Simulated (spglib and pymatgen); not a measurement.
A powder of SrIn3Hg is tetragonal.

Simulated powder pattern, Ag Kα, λ = 0.560885 Å (kinematic, ideal powder, no thermal factors, no anomalous dispersion; the 18 strongest lines at most, above 1 %, up to 2θ = 30°):

| 2θ (°) | I/Imax (%) |
|---|---|
| 5.09 | 14 |
| 7.28 | 44 |
| 9.65 | 13 |
| 10.25 | 45 |
| 10.91 | 100 |
| 13.66 | 75 |
| 14.06 | 67 |
| 14.48 | 48 |
| 15.49 | 14 |
| 17.10 | 24 |
| 19.36 | 28 |
| 19.95 | 40 |
| 22.28 | 28 |
| 24.00 | 29 |
| 24.70 | 19 |
| 27.49 | 16 |
| 27.94 | 14 |
| 28.33 | 13 |

### Question
Assign Miller indices and find the cell.

### Answer
Centring I, a = b = 4.7172 Å, c = 12.6209 Å, α = β = γ = 90.00°. Lines: 5.09° (002), 7.28° (101), 9.65° (110), 10.25° (103), 10.91° (112), 13.66° (200), 14.06° (114), 14.48° (105), 15.49° (211), 17.10° (213), 19.36° (220), 19.95° (215), 22.28° (312), 24.00° (314), 24.70° (208), 27.49° (1 1 10), 27.94° (325), 28.33° (228). The structure behind the pattern has space group I4mm (No. 107); the lines alone need not fix it.

Coordinates from mp-1218256 of the Materials Project (computed, not measured). (spglib and pymatgen; tolerance 0.01 Å.)
